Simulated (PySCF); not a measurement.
Gas-phase reaction: 2 Al(OH)₃ → Al₂O₂ + H₂O₂ + 2 H₂O

Method: PySCF energies (xtb for GFN2) plus ideal-gas RRHO corrections (1 bar). S°(298 K) at PBE0/def2-TZVP differs from the NASA 1993 table for Al₂O₂ (-11 J/mol/K), H₂O₂ (-8 J/mol/K); whether the harmonic model or the table's entry is off was not settled. † marks an energy on the PBE0/def2-TZVP geometry and frequencies; other levels use their own. CCSD(T) freezes the core. All species are closed-shell singlets. B3LYP is the form with VWN-RPA correlation. No R ln 2 is added for the mirror-image form of H₂O₂. Al(OH)₃: computed as isolated molecules; such fragments, hydroxides, amides, oligomers or adducts are transient or little studied in the gas. CCSD(T) isn't extrapolated to the basis-set limit; its ΔH°(298 K) is 942.5 kJ in def2-SVP and 968.6 kJ in def2-TZVPP. The harmonic model lacks anharmonicity and excited electronic states, which grow with temperature; levels with a mode under 35 cm⁻¹ are left out. Strong static correlation: Al₂O₂. Internal rotation in H₂O₂ is treated as a harmonic vibration of one conformer, which makes the entropy rough. Warning, large T1 diagnostic: Al₂O₂ (CCSD(T)/def2-SVP†). Warning, point group unlike the PBE0 one: H₂O₂ (GFN2-xTB).

ΔH° and ΔS° at 298 K: B3LYP/def2-TZVP† 969 kJ, 266 J/K; BLYP/def2-TZVP† 900 kJ, 266 J/K; CCSD(T)/def2-SVP† 943 kJ, 266 J/K; GFN2-xTB 1036 kJ, 263 J/K.

Problem. With the heat capacities included, give log10 K (1 bar) at 500, 1000, 1200, 1600, 2500 K from B3LYP/def2-TZVP†, BLYP/def2-TZVP†, CCSD(T)/def2-SVP†, GFN2-xTB.

Solution. 
| T (K) | B3LYP/def2-TZVP† | BLYP/def2-TZVP† | CCSD(T)/def2-SVP† | GFN2-xTB |
|---|---|---|---|---|
| 500 | -87.5 | -80.3 | -84.7 | -94.7 |
| 1000 | -37.6 | -34.0 | -36.2 | -41.4 |
| 1200 | -29.4 | -26.4 | -28.3 | -32.6 |
| 1600 | -19.3 | -17.0 | -18.4 | -21.8 |
| 2500 | -8.6 | -7.2 | -8.0 | -10.3 |
